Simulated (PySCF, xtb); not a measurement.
disilanyl anion (H₅Si₂), SMILES [SiH2-][SiH3], charge -1.

Harmonic wavenumbers (cm⁻¹) from GFN2-xTB in xtb at its own minimum, in rising order: 189, 423, 428, 596, 604, 614, 872, 912, 929, 951, 1712, 1794, 1815, 1886, 1938.

Problem. What does PySCF with PBE0-D3(BJ)/def2-SVPD give at its own minimum? (An estimate is asked for; the answer gives what the named calculation found.)

Solution. 166, 384, 388, 394, 662, 692, 893, 927, 956, 958, 1948, 1949, 2054, 2084, 2091. Paired by order, the mean absolute difference is 99 cm⁻¹ and the zero-point energies are 22.4 and 23.7 kcal/mol.
